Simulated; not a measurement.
**Fermi-contact shifts in Li4V2SiGeO10**

Wanted: contact shifts and dipolar anisotropies of 7Li, 29Si and 17O in paramagnetic Li4V2SiGeO10 at 340 K.

Method: DFT, r2SCAN, plane-wave PAW, default files (PAW set soft_2), collinear spin, scalar-relativistic.

**1. The starting structure**

The structure is tetragonal, space group P-4m2 (No. 115). The conventional cell has a = 6.514 Å, b = 6.514 Å, c = 4.574 Å, α = 90.00°, β = 90.00°, γ = 90.00°. Nearest to Ge lie 4 O at 1.76 Å. V has 5 O at 1.63 to 2.00 Å nearest. Nearest to Si lie 4 O at 1.65 Å. O has 1 Ge at 1.76 Å and 1 V at 1.96 Å and 2 Li at 2.08 Å nearest. Nearest to O lie 1 Si at 1.65 Å and 1 V at 2.00 Å and 2 Li at 2.09 Å. O has 1 V at 1.63 Å and 4 Li at 2.54 Å nearest. Farther neighbours and most contacts between anions are not listed.

The cell is a computed entry of the Materials Project; it need not be the form that is stable at ambient conditions. The atoms were relaxed beforehand at this level of theory at fixed cell, with all moments parallel.

**2. The ferromagnetic state**

The hyperfine field is read from the state with all V moments parallel, which stands for the saturated paramagnet.

File input.yaml:

```yaml
crystal:
  lattice:
    - [6.5140420117, 0.0, 0.0]
    - [0.0, 6.5140420117, 0.0]
    - [0.0, 0.0, 4.5735440073]
  atoms:
    - { symbol: Ge, position: [0.0, 0.0, 0.5] }
    - { symbol: V, position: [0.0, 0.5, 0.4114480303], spin: 1.0 }
    - { symbol: V, position: [0.5, 0.0, 0.5885519697], spin: 1.0 }
    - { symbol: Si, position: [0.5, 0.5, 0.5] }
    - { symbol: O, position: [0.2160266342, 0.0, 0.7310826054] }
    - { symbol: O, position: [0.0, 0.2160266342, 0.2689173946] }
    - { symbol: O, position: [0.0, 0.7839733658, 0.2689173946] }
    - { symbol: O, position: [0.7839733658, 0.0, 0.7310826054] }
    - { symbol: O, position: [0.7047840115, 0.5, 0.2890378219] }
    - { symbol: O, position: [0.5, 0.7047840115, 0.7109621781] }
    - { symbol: O, position: [0.5, 0.2952159885, 0.7109621781] }
    - { symbol: O, position: [0.2952159885, 0.5, 0.2890378219] }
    - { symbol: O, position: [0.0, 0.5, 0.7683931144] }
    - { symbol: O, position: [0.5, 0.0, 0.2316068856] }
    - { symbol: Li, position: [0.744788747, 0.255211253, 0.0] }
    - { symbol: Li, position: [0.744788747, 0.744788747, 0.0] }
    - { symbol: Li, position: [0.255211253, 0.255211253, 0.0] }
    - { symbol: Li, position: [0.255211253, 0.744788747, 0.0] }
magnetization:
  spin_polarized: true
kpoints:
  mp_grid: { grid: [4, 4, 5] }
scf:
  lower_state_search: "off"
  occupations: { method: fermi_dirac, width: 0.02 }
hamiltonian:
  xc: r2scan
output:
  efg:
    contact_densities: true
    quadrupole_moments_barn: { Ge: -0.196, V: -0.052, O: -0.02558, Li: -0.0401 }
  forces: false
  write_density: true
  write_potential: true
  elf: true
  volumetric_format: npy
```

Run with:

```sh
> dft run input.yaml --threads 8 --pin off --max-ram 16384MiB --backend cpu --events-out ev --progress --plain --runs-dir out
```

Numbers of over 12 decimals in the logs are rounded to 6 here.

Log:

```text
[a pick of lines, long numbers rounded; other set-up, energy and force rows are left out]
Functional definition: r2SCAN
Crystal: 18 atoms, lattice volume = 194.068 Å³
Basis set: ecut = 500 eV, 4981 PW (Γ), exchange–correlation on 192×192×144 points (64 copies of the dense FFT grid, shifted against one another)
Symmetry: 8 space group operations
Magnetic group: BNS 115.283 (UNI 943), of the structure as read, at distance tolerance 5.8e-5 Å
k-points: 18 of 80 (time reversal used)
Functional: x = r2scan, c = r2scan; τ floored in thin density (d = 2e-4 eV/Å³)
SCF iter   1: F=-17280.968114 eV  HF=-17304.469868 eV  |F-HF|=2.35e1  |Δ(HF+E_count)|=         —  Δρ=6.76e-2 (↑6.76e-2 ↓5.30e-2)  dr2=3.21e1  dr2_τ=4.53e-1  dr2_m=5.02e-1  M=2.000 μB ∫|m|=2.858 μB  β_m=1.00  ethr=3.10e-3  ⟨swp⟩=6.0  Hψ=9953  notcnv=0  defer=109
preconditioner: auto → Resta (q_TF=auto, 2.504 Å⁻¹)  ε∞=4.3  [insulator: Δε(μ)=0.717 eV  Ē_g=13.269 eV  σ=0.020 eV  W_gap=1.00  n_scr=46 (ndim 8)  ℏωp=24.1 eV  f_vac=0.000  D(μ)=0.00/eV (n_scr^D=0)  ε∞_Penn≈4.3]
SCF iter   2: F=-17298.844429 eV  HF=-17301.585625 eV  |F-HF|=2.74e0  |Δ(HF+E_count)|=    2.88e0  Δρ=3.63e-2 (↑3.63e-2 ↓3.19e-2)  dr2=7.46e0  dr2_τ=1.51e-1  dr2_m=5.13e-2  M=2.000 μB ∫|m|=2.551 μB  β_m=0.30  ethr=3.10e-3  ⟨swp⟩=3.0  Hψ=6087  notcnv=0  defer=347  κ⁻¹=1.0e0(r=1)
SCF iter   3: F=-17300.893601 eV  HF=-17301.355128 eV  |F-HF|=4.62e-1  |Δ(HF+E_count)|=   2.30e-1  Δρ=2.26e-2 (↑2.26e-2 ↓2.06e-2)  dr2=3.00e0  dr2_τ=3.55e-2  dr2_m=2.13e-2  M=2.000 μB ∫|m|=2.611 μB  β_m=1.00  ethr=3.10e-3  ⟨swp⟩=2.3  Hψ=4556  notcnv=0  defer=351  κ⁻¹=3.6e-2(r=2)
SCF iter   4: F=-17301.479866 eV  HF=-17301.393808 eV  |F-HF|=8.61e-2  |Δ(HF+E_count)|=   3.87e-2  Δρ=1.02e-2 (↑1.02e-2 ↓1.00e-2)  dr2=4.79e-1  dr2_τ=1.62e-2  dr2_m=8.73e-4  M=2.000 μB ∫|m|=2.598 μB  β_m=1.00  ethr=2.58e-3  ⟨swp⟩=2.2  Hψ=4320  notcnv=0  defer=384  κ⁻¹=9.8e-4(r=3)
SCF iter   5: F=-17301.431119 eV  HF=-17301.575389 eV  |F-HF|=1.44e-1  |Δ(HF+E_count)|=   1.82e-1  Δρ=6.13e-3 (↑6.13e-3 ↓4.71e-3)  dr2=2.70e-1  dr2_τ=5.16e-3  dr2_m=1.18e-3  M=2.000 μB ∫|m|=2.537 μB  β_m=0.30  ethr=4.13e-4  ⟨swp⟩=2.4  Hψ=4654  notcnv=0  defer=411  κ⁻¹=4.3e-5(r=4)
SCF iter   6: F=-17301.592831 eV  HF=-17301.585262 eV  |F-HF|=7.57e-3  |Δ(HF+E_count)|=   9.87e-3  Δρ=2.25e-3 (↑2.25e-3 ↓2.15e-3)  dr2=3.07e-2  dr2_τ=1.97e-3  dr2_m=4.02e-5  M=2.000 μB ∫|m|=2.571 μB  β_m=1.00  ethr=2.33e-4  ⟨swp⟩=2.2  Hψ=3748  notcnv=0  defer=411  κ⁻¹=2.5e-5(r=5)
SCF iter   7: F=-17301.600636 eV  HF=-17301.601971 eV  |F-HF|=1.34e-3  |Δ(HF+E_count)|=   1.67e-2  Δρ=1.50e-3 (↑1.50e-3 ↓1.46e-3)  dr2=1.95e-2  dr2_τ=1.10e-4  dr2_m=1.20e-5  M=2.000 μB ∫|m|=2.565 μB  β_m=1.00  ethr=2.65e-5  ⟨swp⟩=2.1  Hψ=3629  notcnv=0  defer=409  κ⁻¹=8.3e-6(r=6)
SCF iter   8: F=-17301.612688 eV  HF=-17301.607638 eV  |F-HF|=5.05e-3  |Δ(HF+E_count)|=   5.67e-3  Δρ=7.39e-4 (↑6.73e-4 ↓7.39e-4)  dr2=3.94e-3  dr2_τ=3.04e-5  dr2_m=9.59e-6  M=2.000 μB ∫|m|=2.557 μB  β_m=1.20  ethr=1.68e-5  ⟨swp⟩=2.0  Hψ=3089  notcnv=0  defer=413
SCF iter   9: F=-17301.615342 eV  HF=-17301.611216 eV  |F-HF|=4.13e-3  |Δ(HF+E_count)|=   3.58e-3  Δρ=3.22e-4 (↑3.16e-4 ↓3.22e-4)  dr2=4.43e-4  dr2_τ=2.15e-5  dr2_m=1.47e-5  M=2.000 μB ∫|m|=2.549 μB  β_m=1.20  ethr=3.40e-6  ⟨swp⟩=2.0  Hψ=4130  notcnv=0  defer=413  κ⁻¹=1.0e0(r=1)
SCF iter  10: F=-17301.615491 eV  HF=-17301.613386 eV  |F-HF|=2.11e-3  |Δ(HF+E_count)|=   2.17e-3  Δρ=2.22e-4 (↑2.17e-4 ↓2.22e-4)  dr2=2.52e-4  dr2_τ=3.78e-6  dr2_m=1.23e-6  M=2.000 μB ∫|m|=2.545 μB  β_m=1.20  ethr=3.82e-7  ⟨swp⟩=2.0  Hψ=4594  notcnv=0  defer=413  κ⁻¹=2.0e-2(r=2)
SCF iter  11: F=-17301.615619 eV  HF=-17301.615394 eV  |F-HF|=2.25e-4  |Δ(HF+E_count)|=   2.01e-3  Δρ=9.34e-5 (↑9.26e-5 ↓9.34e-5)  dr2=6.36e-5  dr2_τ=7.02e-7  dr2_m=2.67e-7  M=2.000 μB ∫|m|=2.540 μB  β_m=1.20  ethr=2.17e-7  ⟨swp⟩=2.0  Hψ=4831  notcnv=0  defer=413  κ⁻¹=5.2e-3(r=3)
SCF iter  12: F=-17301.615861 eV  HF=-17301.615832 eV  |F-HF|=2.94e-5  |Δ(HF+E_count)|=   4.38e-4  Δρ=3.74e-5 (↑3.62e-5 ↓3.74e-5)  dr2=1.16e-5  dr2_τ=1.26e-7  dr2_m=7.54e-9  M=2.000 μB ∫|m|=2.536 μB  β_m=1.20  ethr=5.48e-8  ⟨swp⟩=2.0  Hψ=4655  notcnv=0  defer=413  κ⁻¹=9.9e-4(r=4)
SCF iter  13: F=-17301.615863 eV  HF=-17301.615833 eV  |F-HF|=3.06e-5  |Δ(HF+E_count)|=   9.36e-7  Δρ=2.05e-5 (↑2.05e-5 ↓2.03e-5)  dr2=1.89e-6  dr2_τ=3.35e-8  dr2_m=3.17e-8  M=2.000 μB ∫|m|=2.535 μB  β_m=1.20  ethr=1.00e-8  ⟨swp⟩=2.0  Hψ=3860  notcnv=0  defer=413  κ⁻¹=1.2e-4(r=5)
SCF iter  14: F=-17301.615864 eV  HF=-17301.615858 eV  |F-HF|=6.38e-6  |Δ(HF+E_count)|=   2.55e-5  Δρ=9.67e-6 (↑9.41e-6 ↓9.67e-6)  dr2=4.07e-7  dr2_τ=7.05e-9  dr2_m=7.08e-9  M=2.000 μB ∫|m|=2.535 μB  β_m=1.20  ethr=1.63e-9  ⟨swp⟩=2.0  Hψ=4369  notcnv=0  defer=413  κ⁻¹=5.6e-5(r=6)
SCF iter  15: F=-17301.615865 eV  HF=-17301.615865 eV  |F-HF|=2.49e-7  |Δ(HF+E_count)|=   6.52e-6  Δρ=3.84e-6 (↑3.52e-6 ↓3.84e-6)  dr2=7.40e-8  dr2_τ=1.68e-9  dr2_m=1.07e-9  M=2.000 μB ∫|m|=2.535 μB  β_m=1.20  ethr=8.62e-11  ⟨swp⟩=9.7  Hψ=12248  notcnv=0  κ⁻¹=9.7e-6(r=7)
SCF iter  16: F=-17301.615865 eV  HF=-17301.615865 eV  |F-HF|=7.12e-8  |Δ(HF+E_count)|=   2.21e-7  Δρ=1.53e-6 (↑1.44e-6 ↓1.53e-6)  dr2=1.08e-8  dr2_τ=4.17e-10  dr2_m=1.36e-10  M=2.000 μB ∫|m|=2.535 μB  ethr=6.38e-11  ⟨swp⟩=3.5  Hψ=5773  notcnv=0
[...]
Free energy (F): -17301.615865 eV
Fermi energy:    7.281001 eV
--- PAW observables at the nuclei: V_zz in 10²¹ V/m², potentials from the cell's mean, atoms counted from 1 ---
  atom   1  Ge V_zz =    +0.383319   η = 0.0000   by run symmetry: allowed   C_q = -1.8166 MHz
            electrostatic potential = -4319.079135 V   contact ρ = 210024.117459 e/Å³   contact ρ_s (e/Å³): all electrons +0.024032, valence +0.021822
  atom   2  V  V_zz =   +10.880231   η = 0.1954   by run symmetry: allowed   C_q = -13.6803 MHz
            electrostatic potential = -2685.895759 V   contact ρ = 65939.379547 e/Å³   contact ρ_s (e/Å³): all electrons -1.003910, valence +0.996456
  atom   3  V  V_zz =   +10.880231   η = 0.1954   by run symmetry: allowed   C_q = -13.6803 MHz
            electrostatic potential = -2685.895759 V   contact ρ = 65939.379547 e/Å³   contact ρ_s (e/Å³): all electrons -1.003910, valence +0.996456
  atom   4  Si V_zz =    +0.523299   η = 0.0000   by run symmetry: allowed
            electrostatic potential = -1356.494933 V   contact ρ = 12781.065336 e/Å³   contact ρ_s (e/Å³): all electrons -0.003789, valence -0.002681
  atom   5  O  V_zz =    +9.517291   η = 0.5744   by run symmetry: allowed   C_q = -5.8867 MHz
            electrostatic potential = -621.060848 V   contact ρ = 2151.413665 e/Å³   contact ρ_s (e/Å³): all electrons -0.001963, valence +0.018174
  atom   6  O  V_zz =    +9.517291   η = 0.5744   by run symmetry: allowed   C_q = -5.8867 MHz
            electrostatic potential = -621.060848 V   contact ρ = 2151.413665 e/Å³   contact ρ_s (e/Å³): all electrons -0.001963, valence +0.018174
  atom   7  O  V_zz =    +9.517291   η = 0.5744   by run symmetry: allowed   C_q = -5.8867 MHz
            electrostatic potential = -621.060848 V   contact ρ = 2151.413665 e/Å³   contact ρ_s (e/Å³): all electrons -0.001963, valence +0.018174
  atom   8  O  V_zz =    +9.517291   η = 0.5744   by run symmetry: allowed   C_q = -5.8867 MHz
            electrostatic potential = -621.060848 V   contact ρ = 2151.413665 e/Å³   contact ρ_s (e/Å³): all electrons -0.001963, valence +0.018174
  atom   9  O  V_zz =    +6.410631   η = 0.7224   by run symmetry: allowed   C_q = -3.9651 MHz
            electrostatic potential = -621.394139 V   contact ρ = 2150.230415 e/Å³   contact ρ_s (e/Å³): all electrons -0.013009, valence +0.001218
  atom  10  O  V_zz =    +6.410631   η = 0.7224   by run symmetry: allowed   C_q = -3.9651 MHz
            electrostatic potential = -621.394139 V   contact ρ = 2150.230415 e/Å³   contact ρ_s (e/Å³): all electrons -0.013009, valence +0.001218
  atom  11  O  V_zz =    +6.410631   η = 0.7224   by run symmetry: allowed   C_q = -3.9651 MHz
            electrostatic potential = -621.394139 V   contact ρ = 2150.230415 e/Å³   contact ρ_s (e/Å³): all electrons -0.013009, valence +0.001218
  atom  12  O  V_zz =    +6.410631   η = 0.7224   by run symmetry: allowed   C_q = -3.9651 MHz
            electrostatic potential = -621.394139 V   contact ρ = 2150.230415 e/Å³   contact ρ_s (e/Å³): all electrons -0.013009, valence +0.001218
  atom  13  O  V_zz =    -1.024499   η = 0.2418   by run symmetry: allowed   C_q = +0.6337 MHz
            electrostatic potential = -620.470588 V   contact ρ = 2155.098345 e/Å³   contact ρ_s (e/Å³): all electrons -0.102377, valence -0.298914
  atom  14  O  V_zz =    -1.024499   η = 0.2418   by run symmetry: allowed   C_q = +0.6337 MHz
            electrostatic potential = -620.470588 V   contact ρ = 2155.098345 e/Å³   contact ρ_s (e/Å³): all electrons -0.102377, valence -0.298914
  atom  15  Li V_zz =    +0.281091   η = 0.1284   by run symmetry: allowed   C_q = -0.2725 MHz
            electrostatic potential = -169.689185 V   contact ρ = 93.978188 e/Å³   contact ρ_s (e/Å³): all electrons +0.013810, valence +0.013094
  atom  16  Li V_zz =    +0.281091   η = 0.1284   by run symmetry: allowed   C_q = -0.2725 MHz
            electrostatic potential = -169.689185 V   contact ρ = 93.978188 e/Å³   contact ρ_s (e/Å³): all electrons +0.013810, valence +0.013094
  atom  17  Li V_zz =    +0.281091   η = 0.1284   by run symmetry: allowed   C_q = -0.2725 MHz
            electrostatic potential = -169.689185 V   contact ρ = 93.978188 e/Å³   contact ρ_s (e/Å³): all electrons +0.013810, valence +0.013094
  atom  18  Li V_zz =    +0.281091   η = 0.1284   by run symmetry: allowed   C_q = -0.2725 MHz
            electrostatic potential = -169.689185 V   contact ρ = 93.978188 e/Å³   contact ρ_s (e/Å³): all electrons +0.013810, valence +0.013094
--- Band table (eV; the first three rows and the last of 36) ---
  k-point 0 ↑: bands = ["-61.5417", "-61.5416", "-39.4392", "-39.4352", "-39.4352", "-39.4313", "-34.6951", "-34.6950", "-34.1529", "-34.1529", "-34.1412", "-34.1412", "-19.2841", "-19.2841", "-19.2677", "-18.9782", "-18.9770", "-14.6068", "-14.1967", "-13.2919", "-12.9894", "-12.9894", "-12.8057", "-12.7789", "-12.7552", "-12.7552", "-12.6897", "-2.3632", "-1.2094", "-0.2690", "0.4006", "0.4006", "0.5563", "0.8433", [...]
  k-point 1 ↑: bands = ["-61.5417", "-61.5416", "-39.4392", "-39.4352", "-39.4352", "-39.4313", "-34.6960", "-34.6959", "-34.1528", "-34.1528", "-34.1412", "-34.1412", "-19.2846", "-19.2846", "-19.2681", "-18.9782", "-18.9765", "-14.5685", "-14.1550", "-13.2930", "-12.9888", "-12.9888", "-12.8176", "-12.7703", "-12.7495", "-12.7495", "-12.7207", "-2.4204", "-1.2262", "-0.3268", "0.2431", "0.2431", "0.4431", "0.5803", [...]
  k-point 2 ↑: bands = ["-61.5416", "-61.5416", "-39.4392", "-39.4352", "-39.4352", "-39.4313", "-34.6975", "-34.6974", "-34.1528", "-34.1528", "-34.1411", "-34.1411", "-19.2853", "-19.2853", "-19.2687", "-18.9782", "-18.9757", "-14.5021", "-14.0797", "-13.3109", "-12.9877", "-12.9877", "-12.8778", "-12.7526", "-12.7403", "-12.7403", "-12.7285", "-2.5147", "-1.2515", "-0.3878", "0.0332", "0.0332", "0.2721", "0.2721", [...]
  k-point 17 ↓: bands = ["-60.3162", "-60.3162", "-39.4337", "-39.4330", "-39.4330", "-39.4322", "-34.1532", "-34.1532", "-32.5406", "-32.5394", "-32.5251", "-32.5238", "-19.2863", "-19.2863", "-19.2631", "-18.9760", "-18.9758", "-14.1765", "-14.1017", "-13.2821", "-13.2821", "-13.0205", "-12.8960", "-12.8960", "-12.8481", "-12.7336", "-12.7336", "-2.3170", "-1.4795", "-0.0926", "-0.0926", "0.3963", "0.4656", "1.2780 [...]
[key lines of the parts left out:]
SCF converged after 16 iterations
Magnetization: 2.0000 μB (59.0000 up, 57.0000 down)
```

It took 31 s on 8 threads of Arm Neoverse V1, shared host; peak memory 1.7 GiB; 4 min of CPU time.

The cell holds 2.00 μB on 2 V, so S = 0.50. The contact field is B = (2μ₀/3) μB ρ_s, 7.769 T for 1 e/Å³, and A_iso = γB/(2πS) sums over all ions. The valence part leaves out the polarisation of the shells that the files keep in the core (H has none; for Li and Na most or all inner electrons count as valence):

```tsv
site	atom	atoms in cell	links to V	field (T)	valence part (T)	A_iso (MHz)
Li	15	4	4 V through links of 93° (4) and 115° (2)	0.107	0.102	3.55
Si	4	1	4 V through links of 128° (4)	-0.0294	-0.0208	0.498
O(1)	5	4	bonded to 1 V at 1.96 Å	-0.0152	0.141	0.176
O(2)	9	4	bonded to 1 V at 2.00 Å	-0.101	0.00946	1.17
O(3)	13	2	bonded to 1 V at 1.63 Å	-0.795	-2.32	9.19
Ge	1	1	4 V through links of 124° (4)	0.187	0.170	-0.556
```

Spin density in the ac plane at fractional y = 0.000, with atoms of Ge and V and O within 0.2 Å of it.

Ten even steps from '_' (-0.1 e/Å³) to '@' (1.1 e/Å³), each cell a mean:
```
....................................
....................................
....................................
................::--......__........
................##@@==..............
................==++::..............
....................................
................____................
..............________..............
..............________..............
................______..............
....................................
```
Columns run along a (6.5 Å), rows up along c (4.6 Å). Atoms in or near the plane, at fractional coordinates: Ge at (0.00, 0.50), V at (0.50, 0.59), O at (0.22, 0.73), O at (0.78, 0.73), O at (0.50, 0.23).

(Part 1 of 2 ends here.)

[Logs are printed without paths, hosts, clocks, repeated set-up lines and the standing remarks that a program may print on its own settings, such as how far it seeks lower states.]

[Hosts, paths, dates, database ids (printed as entryN), source tags and the programs' standing remarks are cut or masked in the printed files.]
